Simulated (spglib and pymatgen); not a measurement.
```
CELL_PARAMETERS angstrom
      4.86856     2.81086     3.75109
     -4.86856     2.81086     3.75109
      0.00000    -5.62172     3.75109
ATOMIC_POSITIONS crystal
  Sr 0.25000 0.88527 0.61473
  Sr 0.75000 0.11473 0.38527
  Sr 0.61473 0.25000 0.88527
  Sr 0.38527 0.75000 0.11473
  Sr 0.88527 0.61473 0.25000
  Sr 0.11473 0.38527 0.75000
  Mg 0.25000 0.25000 0.25000
  Mg 0.75000 0.75000 0.75000
  Pt 0.00000 0.00000 0.00000
  Pt 0.50000 0.50000 0.50000
  O  0.78884 0.46452 0.59482
  O  0.21116 0.53548 0.40518
  O  0.59482 0.78884 0.46452
  O  0.40518 0.21116 0.53548
  O  0.46452 0.59482 0.78884
  O  0.53548 0.40518 0.21116
  O  0.90518 0.03548 0.71116
  O  0.09482 0.96452 0.28884
  O  0.03548 0.71116 0.90518
  O  0.96452 0.28884 0.09482
  O  0.71116 0.90518 0.03548
  O  0.28884 0.09482 0.96452
```

Give it as an XYZ file.


```xyz
22
Lattice="4.8686 2.8109 3.7511 -4.8686 2.8109 3.7511 0.0000 -5.6217 3.7511" Properties=species:S:1:pos:R:3 pbc="T T T"
Sr    -3.0929    -0.2647     6.5644
Sr     3.0929     0.2647     4.6889
Sr     1.7757    -2.5461     6.5644
Sr    -1.7757     2.5461     4.6889
Sr     1.3172     2.8109     6.5644
Sr    -1.3172    -2.8109     4.6889
Mg     0.0000     0.0000     2.8133
Mg     0.0000     0.0000     8.4400
Pt     4.8686     2.8109     3.7511
Pt     0.0000     0.0000     5.6266
O      1.5790     0.1791     6.9327
O     -1.5790    -0.1791     4.3206
O     -0.9446     1.2779     6.9327
O      0.9446    -1.2779     4.3206
O     -0.6344    -1.4570     6.9327
O      0.6344     1.4570     4.3206
O      4.2342    -1.3539     6.1961
O     -4.2342     1.3539     5.0571
O     -3.2896    -2.9900     6.1961
O      3.2896     2.9900     5.0571
O     -0.9446     4.3438     6.1961
O      0.9446    -4.3438     5.0571
```

The structure is the DFT-relaxed one (GGA, GGA+U or r2SCAN) of Materials Project entry mp-6064. Analysis: spglib and pymatgen, 0.01 Å.
